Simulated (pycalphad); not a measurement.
Freezing of Mg-Al-Li alloys with rising Li

Computed with pycalphad from the COST 507 light-alloy database (1999), at 1 atm. These are 1990s assessments: newer ones move some temperatures and phases. Amounts are mole fractions of atoms.

Scheil-Gulliver runs (no diffusion in the solid, steps of 2 K) beside full equilibrium.

```json
[
 {"alloy": "Mg-6.54Al-0.54Li (at.%)", "liquidus (K)": "885", "Scheil, half solid (K)": "860", "Scheil, 80 % solid (K)": "795", "Scheil, invariant end (K)": "651", "liquid left at that end": "0.01", "equilibrium solidus (K)": "787"},
 {"alloy": "Mg-6.54Al-1.09Li (at.%)", "liquidus (K)": "884", "Scheil, half solid (K)": "859", "Scheil, 80 % solid (K)": "792", "Scheil, invariant end (K)": "651", "liquid left at that end": "0.02", "equilibrium solidus (K)": "785"},
 {"alloy": "Mg-6.54Al-1.63Li (at.%)", "liquidus (K)": "883", "Scheil, half solid (K)": "857", "Scheil, 80 % solid (K)": "790", "Scheil, invariant end (K)": "651", "liquid left at that end": "0.03", "equilibrium solidus (K)": "782"},
 {"alloy": "Mg-6.54Al-2.18Li (at.%)", "liquidus (K)": "881", "Scheil, half solid (K)": "856", "Scheil, 80 % solid (K)": "787", "Scheil, invariant end (K)": "651", "liquid left at that end": "0.04", "equilibrium solidus (K)": "779"},
 {"alloy": "Mg-6.54Al-8.72Li (at.%)", "liquidus (K)": "867", "Scheil, half solid (K)": "836", "Scheil, 80 % solid (K)": "745", "Scheil, invariant end (K)": "651", "liquid left at that end": "0.05", "equilibrium solidus (K)": "734"}
]
```
